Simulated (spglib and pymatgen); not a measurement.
**Sr$_{5}$Si$_{3}$ in I4/mcm**

Space group I4/mcm (No. 140); a = b = 8.0785 Å, c = 15.8432 Å, α = β = γ = 90.00°

| atom | site | symmetry | x | y | z |
|---|---|---|---|---|---|
| Sr | 16l | ..m | 0.3196 | 0.1804 | 0.1408 |
| Sr | 4c | 4/m.. | 0.0000 | 0.0000 | 0.0000 |
| Si | 8h | m.2m | 0.1070 | 0.3930 | 0.0000 |
| Si | 4a | 422 | 0.0000 | 0.0000 | 0.2500 |

In the conventional cell, repeated periodically, the Si atom at (0.0000, 0.0000, 0.2500) of the first cell is removed; no atom relaxes.

Task: What space group results, and how do the sites split?

Result: Tetragonal, point group 422 (order 8, from 16), Pearson symbol tP31. Geometry alone; nothing is said of energy. Sites in one of the equivalent settings:

Space group P422 (No. 89); a = b = 8.0785 Å, c = 15.8432 Å, α = β = γ = 90.00°

```csv
atom,site,symmetry,x,y,z
Sr,8p,1,0.1804,0.3196,0.1092
Sr,2h,4..,0.5000,0.5000,0.2500
Sr,2g,4..,0.0000,0.0000,0.2500
Si,8p,1,0.3930,0.1070,0.2500
Si,1c,422,0.5000,0.5000,0.0000
Sr,8p,1,0.1804,0.3196,0.3908
Si,1b,422,0.0000,0.0000,0.5000
Si,1d,422,0.5000,0.5000,0.5000
```

The structure is the DFT-relaxed one (GGA, GGA+U or r2SCAN) of Materials Project entry mp-746. By spglib and pymatgen, symprec 0.01 Å.
